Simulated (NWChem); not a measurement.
|  | SMILES | formula | geometry optimised at |
|---|---|---|---|
| A | N(B)=C=O | CH2BNO | PBE0/def2-SVP |
| B | [InH2][N]=C=O | CH2InNO | PBE0/def2-SVP |
| C | [Cd]([F])[NH2] | CdNH2F | PBE0/def2-SVP |
| D | F[Te]N | NH2TeF | PBE0/def2-SVP |

Task: Rank by vertical ionisation energy (ΔSCF), lowest first, as NWChem gives it at CAM-B3LYP/def2-SVP; def2 core potentials past Kr. Flexible species stand in one conformer each, which need not be the lowest.

Result: D (8.69 eV), C (9.62 eV), B (10.00 eV), A (10.77 eV)
